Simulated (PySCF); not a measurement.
Gas-phase reaction: 2 SiH2Cl2 + SiH2 = 2 SiHCl2 + SiH4

Energies from PySCF (xtb for GFN2), thermal terms from the rigid-rotor harmonic-oscillator model, ideal gas at 1 bar. † marks an energy on the PBE0/def2-TZVP geometry and frequencies; other levels use their own. MP2 freezes the core. 6-31G* has spherical d functions here. Open shells (unrestricted): SiHCl2 (multiplicity 2); the rest are closed-shell singlets. GFN2 has no spin-polarisation term. B3LYP is the form with VWN-RPA correlation. SiHCl2: computed as isolated molecules; such fragments, hydroxides, amides, oligomers or adducts are transient or little studied in the gas. MP2 isn't extrapolated to the basis-set limit; its ΔH°(298 K) is 80.9 kJ in def2-SVP and 85.3 kJ in def2-TZVPP. The harmonic model lacks anharmonicity and excited electronic states, which grow with temperature; levels with a mode under 35 cm⁻¹ are left out.

ΔH° and ΔS° at 298 K: B3LYP/def2-TZVP† 72 kJ, 17 J/K; GFN2-xTB 141 kJ, 17 J/K; HF/6-31G* 45 kJ, 17 J/K; HF/def2-TZVP† 36 kJ, 17 J/K; MP2/def2-TZVPP† 85 kJ, 17 J/K.

**Question.** With the heat capacities included, give log10 K (1 bar) at 500, 600, 800, 1000, 2000 K from B3LYP/def2-TZVP†, GFN2-xTB, HF/6-31G*, HF/def2-TZVP†, MP2/def2-TZVPP†.

**Answer.** 
| T (K) | B3LYP/def2-TZVP† | GFN2-xTB | HF/6-31G* | HF/def2-TZVP† | MP2/def2-TZVPP† |
|---|---|---|---|---|---|
| 500 | -6.7 | -13.8 | -3.8 | -2.9 | -8.1 |
| 600 | -5.4 | -11.4 | -3.0 | -2.3 | -6.6 |
| 800 | -3.9 | -8.3 | -2.1 | -1.5 | -4.7 |
| 1000 | -2.9 | -6.5 | -1.5 | -1.1 | -3.6 |
| 2000 | -1.1 | -2.8 | -0.4 | -0.1 | -1.4 |
